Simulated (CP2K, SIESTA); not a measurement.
A CP2K input for a self-consistent single point of VPt (P1, 2 atoms in the cell) (DFT PBEsol, GPW, TZVP-MOLOPT-SR-GTH basis, GTH-PBE potentials (GTH_POTENTIALS)):

```
&GLOBAL
  PROJECT bulk
  RUN_TYPE ENERGY_FORCE
  PRINT_LEVEL MEDIUM
&END GLOBAL
&FORCE_EVAL
  METHOD Quickstep
  STRESS_TENSOR ANALYTICAL
  &DFT
    BASIS_SET_FILE_NAME BASIS_MOLOPT_UCL
    POTENTIAL_FILE_NAME GTH_POTENTIALS
    &QS
      METHOD GPW
      EPS_DEFAULT 1E-10
    &END QS
    &MGRID
      CUTOFF 600
      REL_CUTOFF 50
      NGRIDS 5
    &END MGRID
    &SCF
      SCF_GUESS ATOMIC
      EPS_SCF 1E-7
      MAX_SCF 100
      ADDED_MOS 6
      &DIAGONALIZATION
        ALGORITHM STANDARD
      &END DIAGONALIZATION
      &MIXING
        METHOD BROYDEN_MIXING
        ALPHA 0.2
        NBUFFER 12
      &END MIXING
      &SMEAR ON
        METHOD GAUSSIAN
        SIGMA [eV] 0.136
      &END SMEAR
    &END SCF
    &KPOINTS
      SCHEME MACDONALD 8 8 6 0.0625 0.0625 0.08333333333
    &END KPOINTS
    &XC
      &XC_FUNCTIONAL
        &PBE
          PARAMETRIZATION PBESOL
        &END PBE
      &END XC_FUNCTIONAL
    &END XC
    &PRINT
      &MO
        EIGENVALUES T
        OCCUPATION_NUMBERS T
        NDIGITS 8
        FILENAME mo
        &EACH
          QS_SCF 0
        &END EACH
        ADD_LAST NUMERIC
      &END MO
      &MULLIKEN ON
      &END MULLIKEN
    &END PRINT
  &END DFT
  &SUBSYS
    &CELL
      A 2.68627000 0.00000000 0.00000000
      B 0.00000000 2.68627000 0.00000000
      C 0.00000000 0.00000000 3.89258000
      PERIODIC XYZ
    &END CELL
    &COORD
      SCALED
      V        0.47178200     0.46256400     0.50835900
      Pt       0.02821800     0.03743600    -0.00835900
    &END COORD
    &KIND V
      BASIS_SET TZVP-MOLOPT-SR-GTH
      POTENTIAL GTH-PBE-q13
    &END KIND
    &KIND Pt
      BASIS_SET TZVP-MOLOPT-SR-GTH
      POTENTIAL GTH-PBE-q18
    &END KIND
  &END SUBSYS
  &PRINT
    &FORCES ON
    &END FORCES
    &STRESS_TENSOR ON
    &END STRESS_TENSOR
  &END PRINT
&END FORCE_EVAL
```

Question: Give the SIESTA input for the same structure, mesh, smearing and functional.

Answer: One input that does it (others would too):

```
# files in the folder: V.psml Pt.psml (PseudoDojo PBEsol standard)
SystemName  VPt
SystemLabel siesta

NumberOfAtoms                2
NumberOfSpecies              2
%block ChemicalSpeciesLabel
  1 23 V
  2 78 Pt
%endblock ChemicalSpeciesLabel
LatticeConstant              1.0 Bohr
%block LatticeVectors
     5.076314597    0.000000000    0.000000000
     0.000000000    5.076314597    0.000000000
     0.000000000    0.000000000    7.355910118
%endblock LatticeVectors
AtomicCoordinatesFormat      Bohr
%block AtomicCoordinatesAndAtomicSpecies
     2.394913853    2.348120385    3.739443112  1
     0.143243445    0.190036913   -0.061488053  2
%endblock AtomicCoordinatesAndAtomicSpecies

XC.functional                GGA
XC.authors                   PBEsol
PAO.BasisSize                DZP
PAO.EnergyShift              0.01 Ry
MeshCutoff                   300 Ry
%block kgrid.MonkhorstPack
    8   0   0  0.0
    0   8   0  0.0
    0   0   6  0.0
%endblock kgrid.MonkhorstPack
OccupationFunction           MP
OccupationMPOrder            0
ElectronicTemperature        0.136 eV

MaxSCFIterations             150
SCF.Mixer.Method             Broyden
SCF.Mixer.Weight             0.2
SCF.Mixer.History            8
SCF.DM.Tolerance             1.0E-04
Diag.ParallelOverK           true
WriteForces                  true
Charge.Mulliken              end
```

Basis settings and potentials, where a program has them, do not carry over. This input uses DFT, GGA PBEsol, numerical atomic orbitals DZP, PseudoDojo PBEsol standard norm-conserving potentials (rewritten from UPF to PSML).

The starting cell comes from a database of computed structures (which also holds hypothetical and non-ambient phases and stackings), without a prior relaxation at this level. Its atoms were displaced at random from the sites of space group no. 123.
